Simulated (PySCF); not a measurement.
Gas-phase reaction: 2 AuF ⇌ 2 Au + F₂

Computed with PySCF (xtb for GFN2) and rigid-rotor harmonic-oscillator thermochemistry at 1 bar. † marks an energy on the PBE0/def2-TZVP geometry and frequencies; other levels use their own. MP2 and CCSD(T) freeze the core. Open shells (unrestricted): Au (multiplicity 2); the rest are closed-shell singlets. GFN2 has no spin-polarisation term. Au: scalar-relativistic def2 core potential, no spin-orbit coupling. MP2 isn't extrapolated to the basis-set limit; its ΔH°(298 K) is 340.2 kJ in def2-SVP and 394.9 kJ in def2-TZVPP. CCSD(T) isn't extrapolated to the basis-set limit; its ΔH°(298 K) is 355.1 kJ in def2-SVP and 394.7 kJ in def2-TZVPP. The harmonic model lacks anharmonicity and excited electronic states, which grow with temperature; levels with a mode under 35 cm⁻¹ are left out. Warning, large T1 diagnostic: AuF (CCSD(T)/def2-SVP†, CCSD(T)/def2-TZVPP†).

```json
[
 {"level": "BLYP/def2-TZVP†", "ΔE electronic, kJ": "389", "ΔH°(298 K), kJ": "392", "ΔS°(298 K), J/K": "79", "ΔG°(1400 K), kJ": "279"},
 {"level": "CCSD(T)/def2-SVP†", "ΔE electronic, kJ": "352", "ΔH°(298 K), kJ": "355", "ΔS°(298 K), J/K": "79", "ΔG°(1400 K), kJ": "242"},
 {"level": "CCSD(T)/def2-TZVPP†", "ΔE electronic, kJ": "392", "ΔH°(298 K), kJ": "395", "ΔS°(298 K), J/K": "79", "ΔG°(1400 K), kJ": "281"},
 {"level": "GFN2-xTB", "ΔE electronic, kJ": "609", "ΔH°(298 K), kJ": "611", "ΔS°(298 K), J/K": "77", "ΔG°(1400 K), kJ": "499"},
 {"level": "HF/def2-TZVP†", "ΔE electronic, kJ": "331", "ΔH°(298 K), kJ": "333", "ΔS°(298 K), J/K": "79", "ΔG°(1400 K), kJ": "220"},
 {"level": "MP2/def2-TZVPP†", "ΔE electronic, kJ": "392", "ΔH°(298 K), kJ": "395", "ΔS°(298 K), J/K": "79", "ΔG°(1400 K), kJ": "282"},
 {"level": "PBE/def2-TZVP†", "ΔE electronic, kJ": "396", "ΔH°(298 K), kJ": "399", "ΔS°(298 K), J/K": "79", "ΔG°(1400 K), kJ": "285"},
 {"level": "r2SCAN/def2-TZVP†", "ΔE electronic, kJ": "416", "ΔH°(298 K), kJ": "419", "ΔS°(298 K), J/K": "79", "ΔG°(1400 K), kJ": "306"},
 {"level": "LDA/def2-TZVP†", "ΔE electronic, kJ": "443", "ΔH°(298 K), kJ": "446", "ΔS°(298 K), J/K": "79", "ΔG°(1400 K), kJ": "333"},
 {"level": "ωB97M-V/def2-TZVP†", "ΔE electronic, kJ": "405", "ΔH°(298 K), kJ": "407", "ΔS°(298 K), J/K": "79", "ΔG°(1400 K), kJ": "294"}
]
```
ΔH° is lowest at HF/def2-TZVP† and highest at GFN2-xTB. No reference value is set beside these.
